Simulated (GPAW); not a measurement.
## Fe3 Cr3 Fe3 001: parallel, opposed and spinless runs

A self-consistent run ends on one state, which hangs on the start. Several orders of Fe3 Cr3 Fe3 001 are started in GPAW and their energies compared.

Program: GPAW 26.7.0. Level of theory: PBE; plane waves with GPAW's PAW setups, scalar-relativistic. Results are calculated unless marked as measured.

Report form: the programs' logs are mostly left out.

## Step 1: The structure

The cell holds 9 atoms: 6 Fe and 3 Cr. Its edges and angles: a = 2.884 Å, b = 2.884 Å, c = 23.422 Å, α = 90.0°, β = 90.0°, γ = 90.0°. ideal sites on the substrate's mesh, layer spacings from atomic volumes, unrelaxed, 12 A of vacuum. Vacuum lies along c.

## Step 2: Order 1, typed as ferro ++++++

The parallel start comes first: it fits the smallest cell, keeps the most symmetry and shows whether parallel moments form.

order1.py

```python
import json
import numpy as np
from ase import Atoms
from ase.parallel import paropen, parprint
from gpaw import GPAW

atoms = Atoms(['Fe', 'Fe', 'Fe', 'Cr', 'Cr', 'Cr', 'Fe', 'Fe', 'Fe'],
    cell=[[2.884, 0.0, 0.0],
         [0.0, 2.884, 0.0],
         [0.0, 0.0, 23.4218]],
    scaled_positions=[[0.0, 0.0, 0.256172],
         [0.5, 0.5, 0.316744],
         [0.0, 0.0, 0.377316],
         [0.5, 0.5, 0.438401],
         [0.0, 0.0, 0.5],
         [0.5, 0.5, 0.561599],
         [0.0, 0.0, 0.622684],
         [0.5, 0.5, 0.683256],
         [0.0, 0.0, 0.743828]],
    pbc=True,
    magmoms=[2.6, 2.6, 2.6, 0.0, 0.0, 0.0, 2.6, 2.6, 2.6])
atoms.calc = GPAW(mode={'name': 'pw', 'ecut': 450},
    xc='PBE',
    kpts={'size': (20, 20, 1), 'gamma': True},
    occupations={'name': 'fermi-dirac', 'width': 0.05},
    convergence={'density': 1e-05, 'energy': 1e-05},
    maxiter=250,
    mixer={'name': 'pulay', 'beta': 0.03, 'nmaxold': 8, 'weight': 100},
    symmetry={'tolerance': 1e-4},
    txt='order1.txt')
e = atoms.get_potential_energy(force_consistent=True)
res = {'free_energy': e, 'energy_sigma0': atoms.get_potential_energy(), 'fermi_energy': atoms.calc.get_fermi_level()}
res['moments'] = atoms.get_magnetic_moments().tolist()
res['total'] = atoms.get_magnetic_moment()
parprint('site moments (muB):', np.round(res['moments'], 3))
parprint(f"total moment: {res['total']:.3f} muB")
parprint(f'free energy: {e:.6f} eV')
atoms.calc.write('order1.gpw')
with paropen('results.json', 'w') as f:
    json.dump(res, f)
```

Launch:

```
> OMP_NUM_THREADS=1 mpirun -n 4 gpaw python order1.py > order1.log
```

Wall time 14 min (4 MPI ranks of Arm Neoverse V1, shared host); peak memory 1.4 GiB.

Spin moment in the augmentation sphere by atom:

| atom | spin moment in the augmentation sphere (μB) |
| --- | --- |
| Fe1 | 2.93 |
| Fe2 | 2.41 |
| Fe3 | 2.28 |
| Cr4 | -1.20 |
| Cr5 | 1.12 |
| Cr6 | -1.20 |
| Fe7 | 2.28 |
| Fe8 | 2.41 |
| Fe9 | 2.93 |

This step gave:

```
magnetization : 14.07 μB
final state   : ferrimagnetic
```

After 81 cycles the largest moment stands at 2.93 μB.

## Step 3: Start 2: antiferro +++---

Reversing part of the moments tests the sign of the couplings between them.

order2.py is the script of step 2 with these lines changed:

```diff
@@ -20,3 +20,3 @@
     pbc=True,
-    magmoms=[2.6, 2.6, 2.6, 0.0, 0.0, 0.0, 2.6, 2.6, 2.6])
+    magmoms=[2.6, 2.6, 2.6, 0.0, 0.0, 0.0, -2.6, -2.6, -2.6])
 atoms.calc = GPAW(mode={'name': 'pw', 'ecut': 450},
@@ -29,3 +29,3 @@
     symmetry={'tolerance': 1e-4},
-    txt='order1.txt')
+    txt='order2.txt')
 e = atoms.get_potential_energy(force_consistent=True)
@@ -37,3 +37,3 @@
 parprint(f'free energy: {e:.6f} eV')
-atoms.calc.write('order1.gpw')
+atoms.calc.write('order2.gpw')
 with paropen('results.json', 'w') as f:
```

Launch:

```
> OMP_NUM_THREADS=1 mpirun -n 4 gpaw python order2.py > order2.log
```

The job ended after 13 min (4 MPI ranks; peak memory 1.3 GiB).

Spin moment in the augmentation sphere by atom:

| atom | spin moment in the augmentation sphere (μB) |
| --- | --- |
| Fe1 | 2.93 |
| Fe2 | 2.42 |
| Fe3 | 2.09 |
| Cr4 | -0.27 |
| Cr5 | 0.00 |
| Cr6 | 0.27 |
| Fe7 | -2.09 |
| Fe8 | -2.42 |
| Fe9 | -2.93 |

Read from the output:

| Item | Value |
| --- | --- |
| magnetization | 0 μB |
| final state | antiferromagnetic |

It lies 28.8 meV a seeded atom over the first start, and its largest moment is 2.93 μB against 2.93 μB.

## Step 4: Run 3 (no spin polarisation)

This run holds no moments, which gives a state to set the others against.

nospin.py is the script of step 3 with these lines changed:

```diff
@@ -19,4 +19,3 @@
          [0.0, 0.0, 0.743828]],
-    pbc=True,
-    magmoms=[2.6, 2.6, 2.6, 0.0, 0.0, 0.0, -2.6, -2.6, -2.6])
+    pbc=True)
 atoms.calc = GPAW(mode={'name': 'pw', 'ecut': 450},
@@ -29,11 +28,7 @@
     symmetry={'tolerance': 1e-4},
-    txt='order2.txt')
+    txt='nospin.txt')
 e = atoms.get_potential_energy(force_consistent=True)
 res = {'free_energy': e, 'energy_sigma0': atoms.get_potential_energy(), 'fermi_energy': atoms.calc.get_fermi_level()}
-res['moments'] = atoms.get_magnetic_moments().tolist()
-res['total'] = atoms.get_magnetic_moment()
-parprint('site moments (muB):', np.round(res['moments'], 3))
-parprint(f"total moment: {res['total']:.3f} muB")
 parprint(f'free energy: {e:.6f} eV')
-atoms.calc.write('order2.gpw')
+atoms.calc.write('nospin.gpw')
 with paropen('results.json', 'w') as f:
```

Launch:

```
> OMP_NUM_THREADS=1 mpirun -n 4 gpaw python nospin.py > nospin.log
```

Wall time 3.7 min (4 MPI ranks); peak memory 1.1 GiB; 15 min of CPU time.

Read from the output:

```
final state : non-magnetic (no spin polarisation)
```

It lies 635 meV a seeded atom over the first start.

## Step 5: The states side by side

These are free energies at a smearing of 0.05 eV, so its entropy term is in the differences. They are divided by the number of seeded atoms, so that cells of unlike size compare.

Orders:

| start | final state | typed order kept | energy over the lowest (meV a seeded atom) | largest site moment (μB) | net moment (μB a primitive cell) | mesh matched | CPU time (s) |
| --- | --- | --- | --- | --- | --- | --- | --- |
| ferro ++++++ | ferrimagnetic | yes | 0 | 2.928 | 14.07 | yes | 3301 |
| antiferro +++--- | antiferromagnetic | yes | 28.8 | 2.928 | 0 | yes | 3167 |
| no spin polarisation | non-magnetic | - | 635 | 0 | 0 | yes | 898.1 |

## Step 6: Outcome

| Item | Value |
| --- | --- |
| lowest state found | ferrimagnetic (typed ferro ++++++) |
| largest site moment | 2.93 μB |
| next state | antiferromagnetic, 28.8 meV a seeded atom higher |
| energy gained by spin polarisation | 635 meV a seeded atom |

What this shows: The lowest state found is ferrimagnetic, reached from the start ferro ++++++, with moments up to 2.93 μB. The next state costs 29 meV a seeded atom. This is the lowest of 3 finished starts, no proof of the ground state.

[Logs and program files are shortened in this print: banners, set-up blocks, solver, clock and traceback lines can be left out without a mark of their own.]

[Logs are printed without paths, hosts, clocks, repeated set-up lines and the standing remarks that a program may print on its own settings, such as how far it seeks lower states.]

[Hosts, paths, dates, database ids (printed as entryN), source tags and the programs' standing remarks are cut or masked in the printed files.]

[Where a cell is said to come from a database of computed structures, the database is the Materials Project.]
